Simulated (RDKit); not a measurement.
Internal rotation in SMILES CC(C)C[SiH3] (C₄H₁₂Si). Scanned: dihedral C1–C2–C4–Si5; all other coordinates were relaxed at GFN2-xTB.

Geometry of the scan point at 75° (Å):
```
17

C     -1.8744     0.2969     0.7448
C     -0.4883    -0.2164     0.3673
C     -0.5895    -1.1117    -0.8682
C      0.4719     0.9474     0.1050
Si     1.0859     1.8484     1.6625
H     -2.2885     0.8947    -0.0651
H     -1.8269     0.9145     1.6383
H     -2.5511    -0.5332     0.9375
H     -0.0996    -0.8197     1.1956
H      0.3822    -1.5298    -1.1233
H     -0.9511    -0.5394    -1.7208
H     -1.2790    -1.9348    -0.6910
H      1.3486     0.5590    -0.4207
H     -0.0042     1.6510    -0.5812
H      0.0030     2.5799     2.3246
H      2.1260     2.8023     1.2708
H      1.6438     0.8671     2.5964
```

Computed with MMFF94 // GFN2-xTB (RDKit).

Scanned values (°): -165, -150, -135, -120, -105, -90, -75, -60, -45, -30, -15, 0, 15, 30, 45, 60, 75, 90, 105, 120, 135, 150, 165, 180.

Problem. Describe the profile: where are the wells and the tops?

Solution. Lower than their neighbours: -60° (0.053 eV), 75° (0.000 eV), 165° (0.005 eV). Higher than their neighbours: -120° (0.330 eV), 0° (0.334 eV), 120° (0.093 eV). The whole profile spans 0.334 eV.

MMFF94 has few fitted parameters for silicon.
